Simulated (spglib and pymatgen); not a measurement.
# Ca₃CdO₄ in P4/mmm

Space group P4/mmm (No. 123); a = b = 3.388 Å, c = 9.534 Å, α = β = γ = 90.00°

```csv
atom,site,symmetry,x,y,z
Ca,2h,4mm,0.5000,0.5000,0.2457
Ca,1b,4/mmm,0.0000,0.0000,0.5000
Cd,1a,4/mmm,0.0000,0.0000,0.0000
O,2g,4mm,0.0000,0.0000,0.2497
O,1c,4/mmm,0.5000,0.5000,0.0000
O,1d,4/mmm,0.5000,0.5000,0.5000
```

What layers does a cut along (101) meet, and what is the surface unit cell?

Surface mesh 3.388 Å × 10.118 Å, angle 90.0°, area 34.27 Å². The stacking repeats (up to a lateral shift) every 3.192 Å. Layers (atoms within 0.1 Å grouped), per mesh:

```json
[
 {"layer": "1", "height (Å)": "0.01", "atoms": "O Ca", "formal charge": "0", "gap to next (Å)": "0.79"},
 {"layer": "2", "height (Å)": "0.80", "atoms": "O Ca", "formal charge": "0", "gap to next (Å)": "0.79"},
 {"layer": "3", "height (Å)": "1.59", "atoms": "Ca O", "formal charge": "0", "gap to next (Å)": "0.80"},
 {"layer": "4", "height (Å)": "2.40", "atoms": "Cd O", "formal charge": "0", "gap to next (Å)": "0.80"}
]
```

With formal charges Ca +2, Cd +2, O -2: every layer is neutral, Tasker type I (non-polar).

Structure: Materials Project mp-1227631, relaxed with DFT. Worked out with spglib and pymatgen to 0.01 Å.
